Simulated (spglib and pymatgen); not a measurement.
## Na$_{5}$Ho$_{4}$Si$_{4}$O$_{16}$F: one structure

An unreduced description of a crystal follows.

```
Na5Ho4Si4O16F
1.0
   17.22942    -5.74314    -2.69029
    5.74314    -5.74314     2.69029
   11.48628   -11.48628     0.00000
F Ho Na O Si
1 4 5 16 4
Direct
  0.81962   0.75411   0.75549
  0.52252   0.41001   0.19129
  0.75292   0.73441   0.98059
  0.88632   0.86781   0.48339
  0.11672   0.00421   0.36669
  0.51402   0.42891   0.98209
  0.81962   0.75411   0.25549
  0.12522   0.04011   0.54849
  0.30282   0.25691   0.86809
  0.33642   0.29051   0.62329
  0.64702   0.06411   0.65349
  0.54112   0.50841   0.40799
  0.26032   0.32941   0.54389
  0.58592   0.05361   0.90799
  0.85312   0.65301   0.05219
  0.05882   0.51071   0.55169
  0.05332   0.52101   0.06979
  0.99222   0.40931   0.37489
  0.95672   0.35801   0.93329
  0.32192   0.22361   0.15769
  0.68252   0.08381   0.11089
  0.37892   0.44801   0.83249
  0.58042   0.03231   0.44189
  0.09812   0.06541   0.07019
  0.31732   0.21901   0.38609
  0.78612   0.58601   0.59339
  0.67642   0.58871   0.30599
  0.17042   0.12711   0.64659
  0.46882   0.42551   0.84219
  0.96282   0.87511   0.22719
```

Q: What is the symmetry of this crystal? Give space group, standard cell and sites.

A: Tetragonal, point group -4, Pearson symbol tI60; the primitive cell holds 30 atoms. Sites, in one of the equivalent choices of origin:

Space group I-4 (No. 82); a = 11.4863 Å, b = 11.4863 Å, c = 5.3806 Å, α = 90.00°, β = 90.00°, γ = 90.00°

```json
[
 {"atom": "Na", "site": "8g", "symmetry": "1", "x": "0.1056", "y": "0.4112", "z": "0.0098"},
 {"atom": "Na", "site": "2a", "symmetry": "-4..", "x": "0.0000", "y": "0.0000", "z": "0.0000"},
 {"atom": "Ho", "site": "8g", "symmetry": "1", "x": "0.1152", "y": "0.1819", "z": "0.4765"},
 {"atom": "Si", "site": "8g", "symmetry": "1", "x": "0.2470", "y": "0.1038", "z": "0.0111"},
 {"atom": "O", "site": "8g", "symmetry": "1", "x": "0.1096", "y": "0.6119", "z": "0.0164"},
 {"atom": "O", "site": "8g", "symmetry": "1", "x": "0.1854", "y": "0.0483", "z": "0.7666"},
 {"atom": "O", "site": "8g", "symmetry": "1", "x": "0.2059", "y": "0.0333", "z": "0.2587"},
 {"atom": "O", "site": "8g", "symmetry": "1", "x": "0.2036", "y": "0.2371", "z": "0.0673"},
 {"atom": "F", "site": "2b", "symmetry": "-4..", "x": "0.0000", "y": "0.0000", "z": "0.5000"}
]
```

Coordinates from mp-1192403 of the Materials Project (computed, not measured). By spglib and pymatgen, symprec 0.01 Å.
